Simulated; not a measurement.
# Mg on Pd(111): change of the work function, part 3 of 4

Aim: the work function of Pd(111) at several coverages of Mg (fcc site), and the dipole that each adsorbate carries.

Plane-wave DFT, PBE, built-in PAW.

So far, work function, upper face (eV): step 2 (the clean slab) 5.27; step 3 (37 atoms, coverage 0.111 ML, cell 3x3) 3.79.

## (4) Adsorbate added, k-mesh 6×6×1, coverage 0.25 ML

System of this step: Mg/Pd(111). The cell holds 17 atoms: 16 Pd and 1 Mg. Cell: a = 5.501 Å, b = 5.501 Å, c = 27.251 Å, α = 90.0°, β = 90.0°, γ = 60.0°. Vacuum lies along c.

Another coverage, to see how the dipoles act on each other as their distance changes.

File input.yaml:

```yaml
crystal:
  lattice:
    - [5.5012907577, 0.0, 0.0]
    - [2.7506453788, 4.7642575497, 0.0]
    - [0.0, 0.0, 27.2509922158]
  atoms:
    - { symbol: Pd, position: [0.0, 0.0, 0.3302632039] }
    - { symbol: Pd, position: [0.1666666667, 0.1666666667, 0.4126782782] }
    - { symbol: Pd, position: [0.3333333333, 0.3333333333, 0.4968584145] }
    - { symbol: Pd, position: [0.0, 0.0, 0.5813960907] }
    - { symbol: Pd, position: [0.0, 0.5, 0.3302632039] }
    - { symbol: Pd, position: [0.1666666667, 0.6666666667, 0.4126782782] }
    - { symbol: Pd, position: [0.3333333333, 0.8333333333, 0.4968584145] }
    - { symbol: Pd, position: [0.0, 0.5, 0.5813960907] }
    - { symbol: Pd, position: [0.5, 0.0, 0.3302632039] }
    - { symbol: Pd, position: [0.6666666667, 0.1666666667, 0.4126782782] }
    - { symbol: Pd, position: [0.8333333333, 0.3333333333, 0.4968584145] }
    - { symbol: Pd, position: [0.5, 0.0, 0.5813960907] }
    - { symbol: Pd, position: [0.5, 0.5, 0.3302632039] }
    - { symbol: Pd, position: [0.6666666667, 0.6666666667, 0.4126782782] }
    - { symbol: Pd, position: [0.8333333333, 0.8333333333, 0.4968584145] }
    - { symbol: Pd, position: [0.5, 0.5, 0.5813960907] }
    - { symbol: Mg, position: [0.1666666667, 0.1666666667, 0.6697367961] }
kpoints:
  mp_grid: { grid: [6, 6, 1] }
hamiltonian:
  xc: pbe
scf:
  occupations: { method: fermi_dirac, width: 0.1 }
  convergence: { dr2_threshold: 1.0e-08 }
efield:
  axis: 3
  dipole_correction: true
  ramp_position: 0.97
  ramp_width: 0.06
relax:
  f_tol: 0.02
  max_steps: 60
  constraints: [{ sites: [0, 1, 4, 5, 8, 9, 12, 13] }]
output:
  dos: { projected: true, e_range: [-8, 4] }
  write_potential: true
  write_density: true
  volumetric_format: npy
  elf: true
```

On the command line:

```sh
> dft run input.yaml --threads 4 --pin off --max-ram 16384MiB --backend cpu --events-out ev --progress --plain --runs-dir out
```

Numbers of over 12 decimals in the logs are rounded to 6 here.

Log:

```text
[...]
Crystal: 17 atoms, lattice volume = 714.237 Å³
Basis set: ecut = 420 eV, 13957 PW (Γ), exchange–correlation on 80×80×384 points (8 copies of the dense FFT grid, shifted against one another)
Bands: 179, of which v1, the nominal top of the filled ones, is band 149 counted from 1 (148 counted from 0)
Symmetry: 6 space group operations
[...]
k-points: 7 of 36 (time reversal used)
[...]
SCF iter   1: F=—  HF=-113486.256942 eV  |F-HF|=—  |Δ(HF+E_count)|=         —  Δρ=9.41e-3  dr2=6.91e0  ethr=1.77e-3  p=0.321 e·Å  D=8.12e-2 V/Å  ΔV_dip=-2.21 eV  dr2_dipole=3.63e-1  V_vac-E_F(+/−)=2.70/4.92 eV  ⟨swp⟩=7.1  Hψ=4982  notcnv=0  defer=61
[...]
SCF iter  13: F=-113486.082129 eV  HF=-113486.082129 eV  |F-HF|=2.81e-9  |Δ(HF+E_count)|=   1.26e-8  Δρ=4.99e-7  dr2=3.63e-9  ethr=3.36e-12  p=0.283 e·Å  D=7.16e-2 V/Å  ΔV_dip=-1.95 eV  dr2_dipole=4.60e-11  V_vac-E_F(+/−)=3.29/5.25 eV  ⟨swp⟩=15.6  Hψ=8815  notcnv=0
SCF 1 converged in 13 iterations: F = -113486.082129 eV  dr2 = 3.63e-9
[...]
relax step   1: F+E_penalty+E_count = -113486.08212858 eV  Δ(F+E_penalty+E_count) = +0.000e0 eV  max|allowed force component| = 1.423e0 eV/Å  Δτ_max = 0.0000 Å  (13 SCF iters, accepted)
[...]
SCF iter  12: F=-113486.369077 eV  HF=-113486.369077 eV  |F-HF|=4.66e-9  |Δ(HF+E_count)|=   1.26e-8  Δρ=7.35e-7  dr2=8.23e-9  ethr=3.36e-12  p=0.306 e·Å  D=7.74e-2 V/Å  ΔV_dip=-2.11 eV  dr2_dipole=1.10e-10  V_vac-E_F(+/−)=3.13/5.24 eV  ⟨swp⟩=13.0  Hψ=8015  notcnv=0
SCF 2 converged in 12 iterations: F = -113486.369077 eV  dr2 = 8.23e-9
relax step   2: F+E_penalty+E_count = -113486.36907713 eV  Δ(F+E_penalty+E_count) = -2.869e-1 eV  max|allowed force component| = 9.591e-1 eV/Å  Δτ_max = 0.1982 Å  (12 SCF iters, accepted)
SCF iter   1: F=—  HF=-113486.477050 eV  |F-HF|=—  |Δ(HF+E_count)|=         —  Δρ=3.12e-3  dr2=8.63e-2  ethr=4.61e-4  p=0.306 e·Å  D=7.74e-2 V/Å  ΔV_dip=-2.11 eV  dr2_dipole=4.46e-3  V_vac-E_F(+/−)=3.13/5.24 eV  ⟨swp⟩=6.7  Hψ=3674  notcnv=0  defer=79
[...]
SCF iter  12: F=-113486.457602 eV  HF=-113486.457602 eV  |F-HF|=4.23e-9  |Δ(HF+E_count)|=   1.43e-8  Δρ=7.49e-7  dr2=9.79e-9  ethr=3.36e-12  p=0.315 e·Å  D=7.98e-2 V/Å  ΔV_dip=-2.18 eV  dr2_dipole=8.57e-11  V_vac-E_F(+/−)=3.06/5.23 eV  ⟨swp⟩=13.3  Hψ=8132  notcnv=0
SCF 3 converged in 12 iterations: F = -113486.457602 eV  dr2 = 9.79e-9
relax step   3: F+E_penalty+E_count = -113486.45760220 eV  Δ(F+E_penalty+E_count) = -8.853e-2 eV  max|allowed force component| = 5.069e-1 eV/Å  Δτ_max = 0.1542 Å  (12 SCF iters, accepted)
[...]
relax step   4: F+E_penalty+E_count = -113486.47725809 eV  Δ(F+E_penalty+E_count) = -1.966e-2 eV  max|allowed force component| = 2.342e-1 eV/Å  Δτ_max = 0.0966 Å  (12 SCF iters, accepted)
[...]
relax step   5: F+E_penalty+E_count = -113486.48265751 eV  Δ(F+E_penalty+E_count) = -5.399e-3 eV  max|allowed force component| = 5.071e-2 eV/Å  Δτ_max = 0.0290 Å  (9 SCF iters, accepted)
SCF iter   1: F=—  HF=-113486.481957 eV  |F-HF|=—  |Δ(HF+E_count)|=         —  Δρ=1.29e-4  dr2=5.19e-4  ethr=5.78e-6  p=0.319 e·Å  D=8.09e-2 V/Å  ΔV_dip=-2.20 eV  dr2_dipole=7.97e-5  V_vac-E_F(+/−)=3.03/5.23 eV  ⟨swp⟩=2.0  Hψ=2165  notcnv=0  defer=53
[...]
SCF iter   8: F=-113486.482864 eV  HF=-113486.482864 eV  |F-HF|=3.65e-9  |Δ(HF+E_count)|=   4.20e-8  Δρ=5.68e-7  dr2=5.90e-9  ethr=3.36e-12  p=0.320 e·Å  D=8.10e-2 V/Å  ΔV_dip=-2.21 eV  dr2_dipole=2.14e-10  V_vac-E_F(+/−)=3.02/5.23 eV  ⟨swp⟩=10.7  Hψ=8433  notcnv=0
SCF 6 converged in 8 iterations: F = -113486.482864 eV  dr2 = 5.90e-9
relax step   6: F+E_penalty+E_count = -113486.48286379 eV  Δ(F+E_penalty+E_count) = -2.063e-4 eV  max|allowed force component| = 9.102e-4 eV/Å  Δτ_max = 0.0077 Å  (8 SCF iters, accepted)
[...]
SCF converged after 8 iterations
Free energy (F): -113486.482864 eV
[...]
Internal energy: -113485.468426 eV  (E = F + TS)
E sigma→0 (E₀):  -113485.975645 eV
Entropy (-TS):   -1.014438 eV (-59.673 meV/atom)
Fermi energy:    4.092459 eV
Dipole field:    D = 0.080991 V/Å  (p = 0.319683 e·Å, saw-weighted, corrected)
Work function:   Φ+ = 3.0244 eV   Φ− = 5.2315 eV
[...]
--- Forces (eV/Å), atoms counted from 1 ---
  atom   1  Pd     0.00700834     0.00404627    -0.30225319
  atom   2  Pd     0.00000000     0.00000000     0.39371327
  atom   3  Pd     0.00006482     0.00003742    -0.00036146
  atom   4  Pd    -0.00005603    -0.00003235     0.00031228
  atom   5  Pd     0.00000000    -0.00809253    -0.30225319
  atom   6  Pd     0.03705289    -0.02139249     0.27679308
  atom   7  Pd     0.00000000    -0.00007484    -0.00036146
  atom   8  Pd    -0.00000000     0.00006470     0.00031228
  atom   9  Pd    -0.00700834     0.00404627    -0.30225319
  atom  10  Pd    -0.00000000     0.04278499     0.27679308
  atom  11  Pd    -0.00006482     0.00003742    -0.00036146
  atom  12  Pd     0.00005603    -0.00003235     0.00031228
  atom  13  Pd    -0.00000000    -0.00000000    -0.31851179
  atom  14  Pd    -0.03705289    -0.02139249     0.27679308
  atom  15  Pd    -0.00000000    -0.00000000     0.00026846
  atom  16  Pd    -0.00000000    -0.00000000     0.00013228
  atom  17  Mg    -0.00000000    -0.00000000     0.00091024
  max |Σ_I F_I| component: 1.54e-5 eV/Å
--- Band table (eV; the first three rows and the last of 7) ---
  k-point 0: bands = [... 145 lower, 4.2627, 4.3573, 4.3739, 4.3739, 4.4314, 4.4314, 4.4323, 4.9292, ... 26 higher]
  k-point 1: bands = [... 145 lower, 4.1047, 4.1072, 4.1684, 4.1779, 4.2424, 4.2528, 4.2594, 4.7477, ... 26 higher]
  k-point 2: bands = [... 145 lower, 3.7515, 3.8286, 3.9899, 4.0143, 4.0327, 4.0429, 4.2296, 4.2455, ... 26 higher]
  k-point 6: bands = [... 145 lower, 3.8244, 3.8468, 3.8503, 3.8737, 3.8784, 3.9155, 3.9216, 3.9236, ... 26 higher]
--- Relaxed structure (6 steps of the walk, 6 accepted, 0 SCFs on fresh bases) ---
  F+E_penalty+E_count = -113486.48286379 eV   max|allowed force component| = 9.102e-4 eV/Å
  atoms:
    - { symbol: Pd, position: [-1.7959490104491818e-17, -1.7959490104491815e-17, 0.3302632039] }
    - { symbol: Pd, position: [0.166667, 0.166667, 0.412678] }
    - { symbol: Pd, position: [0.334030, 0.334030, 0.497534] }
    - { symbol: Pd, position: [-0.00313041, -0.00313041, 0.581847] }
    - { symbol: Pd, position: [5.551115123125783e-17, 0.500000, 0.3302632039] }
    - { symbol: Pd, position: [0.166667, 0.666667, 0.412678] }
    - { symbol: Pd, position: [0.334030, 0.831941, 0.497534] }
    - { symbol: Pd, position: [-0.00313041, 0.506261, 0.581847] }
    - { symbol: Pd, position: [0.500000, -1.7959490104895715e-17, 0.3302632039] }
    - { symbol: Pd, position: [0.666667, 0.166667, 0.412678] }
    - { symbol: Pd, position: [0.831941, 0.334030, 0.497534] }
    - { symbol: Pd, position: [0.506261, -0.00313041, 0.581847] }
    - { symbol: Pd, position: [0.5, 0.500000, 0.3302632039] }
    - { symbol: Pd, position: [0.666667, 0.666667, 0.412678] }
    - { symbol: Pd, position: [0.833333, 0.833333, 0.496333] }
    - { symbol: Pd, position: [0.5, 0.500000, 0.585760] }
    - { symbol: Mg, position: [0.166667, 0.166667, 0.654045] }
```

The job ended after 2.9 min (4 threads of Arm Neoverse V1, shared host; peak memory 3 GiB).

Relaxation path:

| step | energy less that of the first step (eV) | largest force component (eV/Å) |
| --- | --- | --- |
| 1 | 0.0000 | 1.4229 |
| 2 | -0.2869 | 0.9591 |
| 3 | -0.3755 | 0.5069 |
| 4 | -0.3951 | 0.2342 |
| 5 | -0.4005 | 0.0507 |
| 6 | -0.4007 | 0.0009 |

Forces are held to the 6 operations that the run works with; a distortion that breaks them can't arise in this run.

The atoms that moved most (Å):

| atom | dx | dy | dz | length |
| --- | --- | --- | --- | --- |
| Mg17 | 0.000 | 0.000 | -0.428 | 0.428 |
| Pd16 | 0.000 | 0.000 | 0.119 | 0.119 |
| Pd4 | -0.026 | -0.015 | 0.012 | 0.032 |
| Pd12 | 0.026 | -0.015 | 0.012 | 0.032 |
| Pd8 | 0.000 | 0.030 | 0.012 | 0.032 |
| Pd7 | 0.000 | -0.007 | 0.018 | 0.020 |
| Pd11 | -0.006 | 0.003 | 0.018 | 0.020 |
| Pd3 | 0.006 | 0.003 | 0.018 | 0.020 |

Final coordinates:

```cif
data_structure
_symmetry_space_group_name_H-M 'P 1'
_symmetry_Int_Tables_number 1
_cell_length_a 5.5013
_cell_length_b 5.5013
_cell_length_c 27.2510
_cell_angle_alpha 90.000
_cell_angle_beta 90.000
_cell_angle_gamma 60.000
_cell_volume 714.24
loop_
_atom_site_label
_atom_site_type_symbol
_atom_site_fract_x
_atom_site_fract_y
_atom_site_fract_z
_atom_site_occupancy
Pd1 Pd 0.00000 0.00000 0.33026 1
Pd2 Pd 0.16667 0.16667 0.41268 1
Pd3 Pd 0.33403 0.33403 0.49753 1
Pd4 Pd 0.99687 0.99687 0.58185 1
Pd5 Pd 0.00000 0.50000 0.33026 1
Pd6 Pd 0.16667 0.66667 0.41268 1
Pd7 Pd 0.33403 0.83194 0.49753 1
Pd8 Pd 0.99687 0.50626 0.58185 1
Pd9 Pd 0.50000 0.00000 0.33026 1
Pd10 Pd 0.66667 0.16667 0.41268 1
Pd11 Pd 0.83194 0.33403 0.49753 1
Pd12 Pd 0.50626 0.99687 0.58185 1
Pd13 Pd 0.50000 0.50000 0.33026 1
Pd14 Pd 0.66667 0.66667 0.41268 1
Pd15 Pd 0.83333 0.83333 0.49633 1
Pd16 Pd 0.50000 0.50000 0.58576 1
Mg17 Mg 0.16667 0.16667 0.65404 1
```

Numbers from this step:

| Item | Value |
| --- | --- |
| energy at zero smearing | -113485.9756 eV |
| work function, upper face | 3.024 eV |
| work function, lower face | 5.232 eV |
| dipole along the normal | 0.3197 e·Å |
| step between the vacuum levels | -2.207 eV |

The density of states has structure finer than the step of the table below, so its rows give means over 0.25 eV, whole bins alone (the curve runs from -8 to 1.98 eV). Peaks (eV: height): -2.560: 50.4, -2.470: 78.0, -2.230: 51.2, -2.140: 51.8, -1.530: 67.7, -1.170: 59.6, -0.210: 60.4.

Table of density of states by energy, zero at the Fermi level; means over each step:

| energy (eV) | density of states (states/eV a cell) |
| --- | --- |
| -6.75 | 0 |
| -6.50 | 0.649 |
| -6.25 | 0.930 |
| -6.00 | 1.07 |
| -5.75 | 1.19 |
| -5.50 | 2.27 |
| -5.25 | 3.24 |
| -5.00 | 6.49 |
| -4.75 | 18.9 |
| -4.50 | 28.4 |
| -4.25 | 36.6 |
| -4.00 | 29.3 |
| -3.75 | 27.7 |
| -3.50 | 18.5 |
| -3.25 | 27.1 |
| -3.00 | 25.9 |
| -2.75 | 36.8 |
| -2.50 | 46.8 |
| -2.25 | 43.7 |
| -2.00 | 33.5 |
| -1.75 | 26.7 |
| -1.50 | 35.9 |
| -1.25 | 29.3 |
| -1.00 | 40.0 |
| -0.75 | 35.1 |
| -0.50 | 29.2 |
| -0.25 | 44.1 |
| 0.00 | 32.7 |
| 0.25 | 10.5 |
| 0.50 | 3.55 |
| 0.75 | 7.39 |
| 1.00 | 5.43 |
| 1.25 | 7.07 |
| 1.50 | 3.70 |
| 1.75 | 3.49 |

Projected DOS per atom over height of the atomic layer and energy from the Fermi level. Layers: Pd4 Pd4 Pd4 Pd4 Mg from below.

Ten even steps from '0' (0.00 states/eV) to '9' (2.83 states/eV), each cell a mean:
```
00000
00000
00000
10000
78751
76670
96791
75670
74470
98891
67771
45561
55560
58750
27621
01100
00000
00000
00000
00000
00000
00000
```
Columns: height of the atomic layer (Å) from 9 to 17.8 (not evenly spaced); rows upwards: energy from the Fermi level (eV) from -7.96 to 1.95.

Valence density in the ca plane at fractional y = 0.167, with atoms of Pd and Mg within 0.2 Å of it. It is the smooth field of the valence electrons, not physical close to the nuclei.

Ten steps, logarithmic in the rise over the least value, from '0' (0 e/Å³) to '9' (20 e/Å³), each cell a mean:
```
44321122111244421234421100000000000000000000
44321122111245421234421000000000000000000000
33212355321233321123321000000000000000000000
22113688631122111112210000000000000000000000
11113789742111111111110000000000000000000000
11113688741111111111110000000000000000000000
22212466521122211122211000000000000000000000
44311233211234321234421000000000000000000000
54321122111245421235431100000000000000000000
44211233211234321234321110000000000000000000
22212466521122211122211244200000000000000000
11113688741111111111111589510000000000000000
11113789742111111111111599610000000000000000
22113678631112111112211377300000000000000000
33212344321233211123321111000000000000000000
```
Columns run along c (16.0 Å, from fractional 0.33 to 0.91 of the cell), rows up along a (5.5 Å). Atoms in or near the plane, at fractional coordinates: Pd at (0.41, 0.17), Pd at (0.41, 0.67), Mg at (0.65, 0.17).

ELF in the ca plane at fractional y = 0.167, with atoms of Pd and Mg within 0.2 Å of it. It is the smooth field of the valence electrons, not physical close to the nuclei.

Ten even steps from '0' (0.00) to '9' (0.87), each cell a mean:
```
44322222222244322234433332357765310000000000
44322222222244322234432344555432100000000000
33222344322233222223322223322110000000000000
22222555532222211122222211110000000000000000
22223544532222211122222111000000000000000000
22223554532222211122222111000000000000000000
22222455422222221222222222211100000000000000
43222233222234322234322334444321000000000000
44322222222244322234433444567653210000000000
43222233222234322233333211147886421000000000
22222455422222221222232123115998631000000000
22223554532222211122231244313998742100000000
22223544532222211122331333413999742100000000
22222555532222211122232144204998642000000000
33222344322223222223333111026987531000000000
```
Columns run along c (16.0 Å, from fractional 0.33 to 0.91 of the cell), rows up along a (5.5 Å). Atoms in or near the plane, at fractional coordinates: Pd at (0.41, 0.17), Pd at (0.41, 0.67), Mg at (0.65, 0.17).

Electrostatic potential energy in the ca plane at fractional y = 0.167, with atoms of Pd and Mg within 0.2 Å of it. With pseudopotentials it is smooth inside the atoms' cores, unlike the true potential.

Ten even steps from '0' (-43 eV) to '9' (8 eV), each cell a mean:
```
45799988999854689865689988999999999999999999
55799988999854689865689999999999999999999999
77899754689877799987799999999999999999999999
89997300279998999999999999999999999999999999
99996100059999999999999999999999999999999999
99997100169999999999999999999999999999999999
88898522489988899988899999999999999999999999
56799877899865789875689999999999999999999999
44799999999854689864589999999999999999999999
66899877899865789976789888889999999999999999
88998522489988899998898743689999999999999999
99997100169999999999998300378999999999999999
99996100059999999999997200278999999999999999
88997300279999999999998511478999999999999999
77899755789877899987788876789999999999999999
```
Columns run along c (16.0 Å, from fractional 0.33 to 0.91 of the cell; values clipped at the 3rd and 97th percentile), rows up along a (5.5 Å). Atoms in or near the plane, at fractional coordinates: Pd at (0.41, 0.17), Pd at (0.41, 0.67), Mg at (0.65, 0.17).

The relaxation took 6 steps and lowered the energy by 0.40 eV; the largest force on the free atoms ends at 9.1e-4 eV/Å.

By hand: a sheet of dipoles makes a step −p/(ε₀A) in the electron's potential. With e/ε₀ = 180.95 V·Å, p = 0.3197 e·Å and A = 26.21 Å², that is −180.95 × (0.3197) / 26.21 = -2.207 eV, and the two vacuum levels of the run differ by -2.207 eV.

The covered face has 3.02 eV, -2.24 eV against the clean one; the bare back face has moved by -0.02 eV, a measure of how thin the slab is.

## (5) Adsorbate added, k-mesh 6×6×1, coverage 0.5 ML

System of this step: Mg/Pd(111). The cell holds 18 atoms: 16 Pd and 2 Mg. Cell: a = 5.501 Å, b = 5.501 Å, c = 27.251 Å, α = 90.0°, β = 90.0°, γ = 60.0°. Vacuum lies along c.

Another coverage, to see how the dipoles act on each other as their distance changes.

Changes to input.yaml since step 4:

```diff
@@ -23,2 +23,3 @@
     - { symbol: Mg, position: [0.1666666667, 0.1666666667, 0.6697367961] }
+    - { symbol: Mg, position: [0.6666666667, 0.1666666667, 0.6697367961] }
 kpoints:
```

Log:

```text
[...]
Crystal: 18 atoms, lattice volume = 714.237 Å³
Basis set: ecut = 420 eV, 13957 PW (Γ), exchange–correlation on 80×80×384 points (8 copies of the dense FFT grid, shifted against one another)
Bands: 185, of which v1, the nominal top of the filled ones, is band 154 counted from 1 (153 counted from 0)
Symmetry: 4 space group operations
[...]
- { symbol: Pd, position: [0.500000, 0.500000, 0.3302632039] }
    - { symbol: Pd, position: [0.666667, 0.666667, 0.412678] }
    - { symbol: Pd, position: [0.833944, 0.832112, 0.496575] }
    - { symbol: Pd, position: [0.499912, 0.500175, 0.586047] }
    - { symbol: Mg, position: [0.190676, 0.118649, 0.658294] }
    - { symbol: Mg, position: [0.690676, 0.118649, 0.658294] }
[key lines of the parts left out:]
SCF converged after 8 iterations
Free energy (F): -115410.940227 eV
Fermi energy:    4.261092 eV
Dipole field:    D = 0.060468 V/Å  (p = 0.238675 e·Å, saw-weighted, corrected)
Work function:   Φ+ = 3.5599 eV   Φ− = 5.2078 eV
```

The job ended after 6.4 min (4 threads; peak memory 3.5 GiB).

The steps of the relaxation:

| step | energy less that of the first step (eV) | largest force component (eV/Å) |
| --- | --- | --- |
| 1 | 0.0000 | 0.9925 |
| 2 | -0.3959 | 0.3336 |
| 3 | -0.4310 | 0.1421 |
| 4 | -0.4420 | 0.0546 |
| 5 | -0.4445 | 0.0274 |
| 6 | -0.4448 | 0.0018 |

Forces are held to the 4 operations that the run works with; a distortion that breaks them can't arise in this run.

The atoms that moved most (Å):

| atom | dx | dy | dz | length |
| --- | --- | --- | --- | --- |
| Mg18 | 0.000 | -0.229 | -0.312 | 0.387 |
| Mg17 | 0.000 | -0.229 | -0.312 | 0.387 |
| Pd16 | 0.000 | 0.001 | 0.127 | 0.127 |
| Pd8 | 0.000 | 0.001 | 0.127 | 0.127 |
| Pd3 | 0.000 | 0.010 | 0.032 | 0.034 |
| Pd11 | 0.000 | 0.010 | 0.032 | 0.034 |
| Pd4 | 0.000 | -0.026 | -0.005 | 0.026 |
| Pd12 | 0.000 | -0.026 | -0.005 | 0.026 |

Final coordinates:

```cif
data_structure
_symmetry_space_group_name_H-M 'P 1'
_symmetry_Int_Tables_number 1
_cell_length_a 5.5013
_cell_length_b 5.5013
_cell_length_c 27.2510
_cell_angle_alpha 90.000
_cell_angle_beta 90.000
_cell_angle_gamma 60.000
_cell_volume 714.24
loop_
_atom_site_label
_atom_site_type_symbol
_atom_site_fract_x
_atom_site_fract_y
_atom_site_fract_z
_atom_site_occupancy
Pd1 Pd 0.00000 0.00000 0.33026 1
Pd2 Pd 0.16667 0.16667 0.41268 1
Pd3 Pd 0.33226 0.33547 0.49804 1
Pd4 Pd 0.00269 0.99462 0.58121 1
Pd5 Pd 0.00000 0.50000 0.33026 1
Pd6 Pd 0.16667 0.66667 0.41268 1
Pd7 Pd 0.33394 0.83211 0.49657 1
Pd8 Pd 0.99991 0.50018 0.58605 1
Pd9 Pd 0.50000 0.00000 0.33026 1
Pd10 Pd 0.66667 0.16667 0.41268 1
Pd11 Pd 0.83226 0.33547 0.49804 1
Pd12 Pd 0.50269 0.99462 0.58121 1
Pd13 Pd 0.50000 0.50000 0.33026 1
Pd14 Pd 0.66667 0.66667 0.41268 1
Pd15 Pd 0.83394 0.83211 0.49657 1
Pd16 Pd 0.49991 0.50018 0.58605 1
Mg17 Mg 0.19068 0.11865 0.65829 1
Mg18 Mg 0.69068 0.11865 0.65829 1
```

[end of part 3 of 4]

[Logs are printed without paths, hosts, clocks, repeated set-up lines and the standing remarks that a program may print on its own settings, such as how far it seeks lower states.]

[Hosts, paths, dates, database ids (printed as entryN), source tags and the programs' standing remarks are cut or masked in the printed files.]

[Maps of the electrostatic potential energy from the program leave out the sawtooth potential of an applied field or a dipole correction, so their vacuum need not be flat; planar profiles and work functions include it.]

[The density of states shown here was stored with 400 of the rows of the run's finer table, so its peaks can read low, often by over a quarter, or be missed, and its means over a window can be off by a tenth or more.]
